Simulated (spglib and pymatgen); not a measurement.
Space group Fd-3m, origin choice 1 (No. 227); a = 10.614 Å, b = 10.614 Å, c = 10.614 Å, α = 90.00°, β = 90.00°, γ = 90.00°

```json
[
 {"atom": "V", "site": "48f", "symmetry": "2.mm", "x": "0.0000", "y": "0.0000", "z": "0.3025"},
 {"atom": "Si", "site": "16c", "symmetry": ".-3m", "x": "0.1250", "y": "0.1250", "z": "0.1250"},
 {"atom": "Ni", "site": "32e", "symmetry": ".3m", "x": "0.3365", "y": "0.3365", "z": "0.3365"}
]
```

Q: Which reflections appear in the electron diffraction pattern down [011]?

A: one of each Friedel pair, out to 0.53 1/Å (kinematic intensities, thin crystal, no double diffraction; above 0.5 % of the strongest):

| hkl | g (1/Å) | d (Å) | I (%) |
|---|---|---|---|
| 1 1 -1 | 0.163 | 6.128 | 4.4 |
| 1 -1 1 | 0.163 | 6.128 | 4.4 |
| 0 2 -2 | 0.266 | 3.753 | 1.3 |
| 2 2 -2 | 0.326 | 3.064 | 8.5 |
| 2 -2 2 | 0.326 | 3.064 | 8.5 |
| 400 | 0.377 | 2.653 | 3.7 |
| 1 3 -3 | 0.411 | 2.435 | 6.3 |
| 1 -3 3 | 0.411 | 2.435 | 6.3 |
| 4 2 -2 | 0.462 | 2.167 | 35 |
| 4 -2 2 | 0.462 | 2.167 | 35 |
| 5 1 -1 | 0.490 | 2.043 | 84 |
| 5 -1 1 | 0.490 | 2.043 | 84 |
| 3 3 -3 | 0.490 | 2.043 | 100 |
| 3 -3 3 | 0.490 | 2.043 | 100 |
| 0 4 -4 | 0.533 | 1.876 | 83 |

The structure is the DFT-relaxed one (GGA, GGA+U or r2SCAN) of Materials Project entry mp-504625. (spglib and pymatgen; tolerance 0.01 Å.)
